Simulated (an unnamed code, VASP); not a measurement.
**Te3MoIrS (1T-IrSTe under 2H-MoTe2, AB) in two plane-wave programs**

Aim: how closely do two programs agree when they are given the same cell, functional and k mesh? Of the first pair: The structure shown is the start of the unnamed-code relaxation below; VASP solves that cell, so the two are compared at the walk's first step.

Main program and level: unnamed code; plane waves, with VASP 6.6.1 beside it; PBEsol with D3(BJ).

**1. The starting structure**

The cell holds 6 atoms: 3 Te, 1 Ir, 1 S and 1 Mo. Its edges and angles: a = 3.566 Å, b = 3.566 Å, c = 50.406 Å, α = 90.0°, β = 90.0°, γ = 120.0°. Vacuum lies along c.

**2. The unnamed code: relaxation, PBEsol with D3(BJ)**

The unnamed code runs on its default PAW (the set named soft_2) files.

The two programs are compared at the cell with which this relaxation starts, whose forces are those of its first step.

input.yaml reads:

```yaml
crystal:
  lattice:
    - [3.5655285, 0.0, 0.0]
    - [-1.78276425, 3.0878382589, 0.0]
    - [0.0, 0.0, 50.4057112802]
  atoms:
    - { symbol: Te, position: [0.6666666667, 0.3333333333, 0.4037240916] }
    - { symbol: Ir, position: [0.0, 0.0, 0.437209778], spin: 1.0 }
    - { symbol: S, position: [0.3333333333, 0.6666666667, 0.458908486] }
    - { symbol: Te, position: [0.6666666667, 0.3333333333, 0.5214014044] }
    - { symbol: Mo, position: [0.3333333333, 0.6666666667, 0.5588386563] }
    - { symbol: Te, position: [0.6666666667, 0.3333333333, 0.5962759084] }
  periodic: [true, true, false]
magnetization:
  spin_polarized: true
kpoints:
  mp_grid: { grid: [12, 12, 1] }
hamiltonian:
  xc: pbesol
  dispersion: d3bj
scf:
  occupations: { method: fermi_dirac, width: 0.05 }
  convergence: { dr2_threshold: 1.0e-09 }
relax:
  f_tol: 0.004
  max_steps: 90
  cell: {}
output:
  write_potential: true
  write_density: true
  volumetric_format: npy
```

Run with:

```bash
> dft run input.yaml --threads 4 --pin off --max-ram 12288MiB --backend cpu --events-out ev --progress --plain --runs-dir out
```

Numbers of over 12 decimals in the logs are rounded to 6 here.

Output:

```text
Warning: relax.cell: scf.convergence.dr2_threshold = 1e-9 eV is looser than the 1.54513709642e-10 eV advised for a relaxation that steers and ends on the stress (1e-10 eV for each atom of the cell: 6, times the square of relax.cell.stress_2d_tol = 0.05 N/m over 19.7 Å (the atoms' height at the walk's start and 5 Å past either face), 2.537e-2 GPa, over a crystal's default 0.05). What an SCF threshold leaves in a stress goes as its square root, and in the free energy as the threshold itself, and one threshold admits the most on a small cell: [figures from the program's tests cut] Set scf.convergence.dr2_threshold to 1.54513709642e-10 eV or tighter. [rest of the remark cut]
Engine: dft, x86_64-unknown-linux-gnu
Pseudopotentials: kind: paw
Pseudopotential: Te, paw, valence charge 16, recommended cutoff 420 eV (normal), Te.paw
Pseudopotential: Ir, paw, valence charge 17, recommended cutoff 420 eV (normal), Ir.paw
Pseudopotential: S, paw, valence charge 6, recommended cutoff 420 eV (normal), S.paw
Pseudopotential: Mo, paw, valence charge 14, recommended cutoff 420 eV (normal), Mo.paw
Functional definition: PBEsol
  exchange = pbesol_x
  correlation = pbesol_c
Crystal: 6 atoms, lattice volume = 554.956 Å³
Basis set: ecut = 420 eV, 10711 PW (Γ), exchange–correlation on 48×48×720 points (8 copies of the dense FFT grid, shifted against one another)
Bands: 52, of which v1, the nominal top of the filled ones, is band 43 counted from 1 (42 counted from 0)
Symmetry: 6 space group operations
Space group: P3m1 (ITA 156), of the structure as read, at distance tolerance 8.2e-5 Å
Magnetic group: BNS 156.49 (UNI 1279), of the structure as read, at distance tolerance 8.2e-5 Å
k-points: 19 of 144 (time reversal used)
Non-local potential: Te, projectors of the file, l = 0: 2, l = 1: 2, l = 2: 2, l = 3: 2
Non-local potential: Ir, projectors of the file, l = 0: 3, l = 1: 2, l = 2: 2, l = 3: 1
Non-local potential: S, projectors of the file, l = 0: 2, l = 1: 2, l = 2: 2
Non-local potential: Mo, projectors of the file, l = 0: 3, l = 1: 2, l = 2: 2, l = 3: 1
PAW form: soft (Blöchl's): semilocal exchange-correlation on the pseudo side does not see the compensation charge
PAW frozen core: Te, regenerated for the run's functional, and the local potential with it (the file was generated under x = pbe(κ = 0.804, μ = 0.219515), c = pbe(β = 0.066725))
PAW frozen core: Ir, regenerated for the run's functional, and the local potential with it (the file was generated under x = pbe(κ = 0.804, μ = 0.219515), c = pbe(β = 0.066725))
PAW frozen core: S, regenerated for the run's functional, and the local potential with it (the file was generated under x = pbe(κ = 0.804, μ = 0.219515), c = pbe(β = 0.066725))
PAW frozen core: Mo, regenerated for the run's functional, and the local potential with it (the file was generated under x = pbe(κ = 0.804, μ = 0.219515), c = pbe(β = 0.066725))
PAW one-centre angular grid: Te, 590 points (default); XC on 64 Gauss nodes
PAW one-centre angular grid: Ir, 590 points (default); XC on 64 Gauss nodes
PAW one-centre angular grid: S, 110 points (default); XC on 64 Gauss nodes
PAW one-centre angular grid: Mo, 590 points (default); XC on 64 Gauss nodes
Starting moments: Σ|m| = 1 μB on 1 of 6 sites
Initial wavefunctions: pseudopotential atomic-orbital guess
Functional: x = pbesol(κ = 0.804, μ = 0.123457), c = pbesol(β = 0.046)
SCF iter   1: F=—  HF=-38289.511069 eV  |F-HF|=—  |Δ(HF+E_count)|=         —  Δρ=1.33e-2 (↑1.33e-2 ↓1.32e-2)  dr2=5.48e0  dr2_m=6.90e-2  M=0.547 μB ∫|m|=0.603 μB  β_m=0.30  ethr=3.10e-3  ⟨swp⟩=22.3  Hψ=14443  notcnv=0  defer=1
Mixer restart at iter 1: flushing history
preconditioner: auto → LDOS  [metal: Δε(μ)=0.006 eV  Ē_g=8.119 eV  σ=0.050 eV  W_gap=0.03  n_scr=32 (ndim 8)  ℏωp=9.8 eV  f_vac=0.724  D(μ)=2.63/eV (n_scr^D=14)]
spin=Collinear: LDOS preconditioning applied to the charge; magnetization (m = ρ↑ − ρ↓) channel mixes plain (no charge-response kernel on spin).
SCF iter   2: F=—  HF=-38289.003987 eV  |F-HF|=—  |Δ(HF+E_count)|=   5.07e-1  Δρ=7.36e-3 (↑7.36e-3 ↓7.28e-3)  dr2=1.38e0  dr2_m=5.38e-2  M=0.454 μB ∫|m|=0.507 μB  β_m=0.38  ethr=3.10e-3  ⟨swp⟩=3.1  Hψ=3671  notcnv=0  defer=92
[...]
SCF iter  10: F=-38289.743375 eV  HF=-38289.743375 eV  |F-HF|=9.75e-10  |Δ(HF+E_count)|=    0.00e0  Δρ=4.08e-8 (↑4.06e-8 ↓4.08e-8)  dr2=6.81e-11  dr2_m=1.40e-16  M=-0.000 μB ∫|m|=0.000 μB  ethr=1.00e-12  ⟨swp⟩=12.7  Hψ=13617  notcnv=0
the starting moments were not kept: the SCF closed with an absolute magnetisation of 1.1e-8 μB, where they sum to 1 μB in size (1 site). That is at most 0.1 of that sum. Measured as dr2_m measures the in/out step, that magnetisation stands 7.1e-18 eV from none, at or under the dr2_threshold of 1.0e-9 eV: it is no larger than a step whose dr2_m would equal this threshold.
SCF 9 converged in 10 iterations: F = -38289.743375 eV  dr2 = 6.81e-11
relax step   9: F+E_penalty+E_count = -38289.74337520 eV  Δ(F+E_penalty+E_count) = +1.907e-3 eV  max|allowed force component| = 1.281e-3 eV/Å  Δτ_max = 0.0000 Å  P = +0.010 N/m  Ω = 519.706 Å³  fix = [c, alpha, beta]  reactions: c +0.000 N/m  stress off target by 9.57e-3 N/m on what of the cell is left free  SCF on the basis re-selected at this cell (its energy is not comparable with the rows above)  (10 SCF iters)
basis re-selected at this cell: Δ(F+E_penalty+E_count) = +1.907e-3 eV, ΔP = +0.005 N/m vs the last step (what re-selecting the basis moved, of the pressure what is left beyond the Pulay correction that the steps carried, after the strain that the cell walked since its last selection, with what the two solves' SCF thresholds leave and, on support functions, any second-order correction that the steps lacked; it is no m [...]
WARN: The output density's exchange-correlation potential varies sharply where the density is thin. Do not read a vacuum level from v_tot or v_xc, or from such a field of the output density. On a cell that repeats whose density bears no net charge and no dipole along the vacuum's axis use v_es (v_loc + v_h of the components); under efield.dipole_correction with no amplitude use v_es + v_field, which holds any externa [...]
SCF converged after 10 iterations
Magnetization: -0.0000 μB (42.5000 up, 42.5000 down)
Absolute magnetization: 0.0000 μB (∫|ρ↑−ρ↓|, with the PAW one-centre terms)
Spin contamination: 0.0000 ħ² per cell (⟨S²⟩ above its minimum at these occupations)
Per-site moments (μB) at R_I (Å): [(-6.875202273013846e-10, 1.128788), (1.339185143865996e-9, 0.943607), (-1.5062848752934764e-9, 0.943607), (6.399898020700401e-10, 1.109194), (-1.6322376649188347e-9, 1.109194), (2.96349011875058e-10, 1.110318)]
Free energy (F): -38289.743375 eV
Harris-Foulkes:  -38289.743375 eV  (|F-HF|=9.75e-10)
Internal energy: -38289.737393 eV  (E = F + TS)
E sigma→0 (E₀):  -38289.740384 eV
Entropy (-TS):   -0.005982 eV (-0.997 meV/atom)
Fermi energy:    -4.473918 eV
--- Per-component energies (eV) ---
  E_band       = -2500.855757
  E_kinetic    = 1723.788596
  E_local      = -557787.839058  (includes V_loc(G=0)·N_el)
  E_nonlocal   = -671.512266
  E_hartree    = 278347.733245
  E_xc         = -918.436831
  E_vxc        = -932.444986  (∫ρ·V_xc dr)
  E_paw        = -26573.000585  (= ΣΔE_a)
  E_vpaw       = -1528.312412  (= ΣTr[D̂ρ^β])
  E_aug_tail   = -0.000428  (compensation charges beyond the density's cutoff)
  E_ewald      = 267590.363187
  E_disp       = -2.494233  (pairwise vdW)
  E_core_change = 1.660979  (= ΣΔE_core)
  E_smearing   = -0.005982  (= −TS)
  E_closure    = 0.000000  (closes the sum)
  Σ components = -38289.743375   (vs F -38289.743375, Δ=0.00e0)
--- Forces (eV/Å), atoms counted from 1 ---
  atom   1  Te    -0.00000000    -0.00000000     0.00013415
  atom   2  Ir     0.00000000    -0.00000000    -0.00128089
  atom   3  S      0.00000000    -0.00000000     0.00101729
  atom   4  Te     0.00000000     0.00000000    -0.00070845
  atom   5  Mo     0.00000000    -0.00000000     0.00056571
  atom   6  Te     0.00000000     0.00000000     0.00027219
  max |Σ_I F_I| component: 1.96e-9 eV/Å
--- 2D stress c σ (N/m, compression-positive) ---
        0.009571      -0.000000      -0.000000
       -0.000000       0.009571      -0.000000
       -0.000000      -0.000000       0.000000
  P = ½ c Tr σ = 0.0096 N/m
--- Band table (eV; the first three rows and the last of 38) ---
  k-point 0 ↑: bands = [... 39 lower, -5.5457, -3.9907, -3.9478, -3.9478, -1.5116, -1.5116, -1.2329, -1.2329, ... 5 higher]
  k-point 1 ↑: bands = [... 39 lower, -5.4900, -4.8288, -3.9346, -3.4802, -2.0029, -1.7646, -1.6400, -1.5758, ... 5 higher]
  k-point 2 ↑: bands = [... 39 lower, -5.5710, -5.3959, -4.0260, -4.0005, -2.6622, -2.4626, -2.1498, -2.0495, ... 5 higher]
  k-point 18 ↓: bands = [... 39 lower, -6.3846, -5.7075, -5.4027, -4.7652, -3.7075, -3.4227, -2.9926, -2.3823, ... 5 higher]
  the weakly bound empty levels are not read free of the cell's end (no_gap_told)
--- Relaxed structure (8 steps of the walk, 8 accepted, 1 SCFs on fresh bases) ---
  F+E_penalty+E_count = -38289.74337520 eV   max|allowed force component| = 1.281e-3 eV/Å   (the final SCF, on the basis selected at the relaxed cell)
  cell:  # Å, volume = 519.7065 Å³
    - [3.450435, 0, 0]
    - [-1.725218, 2.988164, 0]
    - [0, 0, 50.4057112802]
  atoms:
    - { symbol: Te, position: [0.666667, 0.333333, 0.406116] }
    - { symbol: Ir, position: [-1.9531701358458152e-17, -1.8503717076816678e-17, 0.443336] }
    - { symbol: S, position: [0.333333, 0.666667, 0.465643] }
    - { symbol: Te, position: [0.666667, 0.333333, 0.517896] }
    - { symbol: Mo, position: [0.333333, 0.666667, 0.553727] }
    - { symbol: Te, position: [0.666667, 0.333333, 0.589639] }
```

It took 6.2 min on 4 threads of Intel Xeon Platinum 8259CL at 2.50GHz (Skylake/Cascade Lake), shared host; peak memory 1.7 GiB.

[end of part 1 of 2]

[Lines on the potential files, build, host, timing and source positions are cut from VASP's logs without a mark.]

[Logs are printed without paths, hosts, clocks, repeated set-up lines and the standing remarks that a program may print on its own settings, such as how far it seeks lower states.]

[Hosts, paths, dates, database ids (printed as entryN), source tags and the programs' standing remarks are cut or masked in the printed files.]

[VASP runs that did not converge can be left out without a line of their own.]
